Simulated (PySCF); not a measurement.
C₂H₅BFNO, SMILES B1(N)[C@H](CO1)F.

Coordinates come from a B3LYP-D3(BJ)/def2-SVP optimisation. The structure was generated by enumeration; whether it is a known compound was not checked. One conformer was computed; it need not be the lowest.

These are TDA-PBE/def2-SVPD (PySCF 2.14.0) values and carry that method's errors.

Vertical excitations. Gas-phase values at a fixed geometry.

Task: List the lowest excited states. (The exact figures need the calculation; the answer reports its results.)

Result: 
```tsv
state	energy (eV)	λ (nm)	f	main pairs
S1	6.16	201	0.015	HOMO→LUMO+1 74 %, HOMO→LUMO 24 %
S2	6.39	194	0.015	HOMO−1→LUMO 52 %, HOMO−1→LUMO+1 46 %
S3	6.49	191	0.007	HOMO→LUMO 35 %, HOMO−1→LUMO+1 29 %, HOMO−1→LUMO 17 %, HOMO→LUMO+1 16 %
S4	6.74	184	0.051	HOMO→LUMO 26 %, HOMO−1→LUMO 26 %, HOMO−1→LUMO+1 22 %, HOMO→LUMO+3 8 %
S5	6.92	179	0.003	HOMO−2→LUMO 83 %, HOMO−2→LUMO+1 15 %
S6	7.05	176	0.011	HOMO→LUMO+2 94 %
S7	7.06	175	0.000	HOMO−2→LUMO+1 81 %, HOMO−2→LUMO 14 %
S8	7.32	169	0.026	HOMO−1→LUMO+2 98 %
S9	7.52	165	0.009	HOMO→LUMO+3 71 %, HOMO−1→LUMO+3 20 %
S10	7.70	161	0.002	HOMO→LUMO+4 64 %, HOMO−3→LUMO+1 24 %
T1	5.64	220	0	HOMO→LUMO 94 %
T2	5.86	212	0	HOMO−1→LUMO 94 %
T3	6.02	206	0	HOMO→LUMO+1 94 %
T4	6.33	196	0	HOMO−1→LUMO+1 94 %
```
Triplets are in the Tamm–Dancoff approximation.
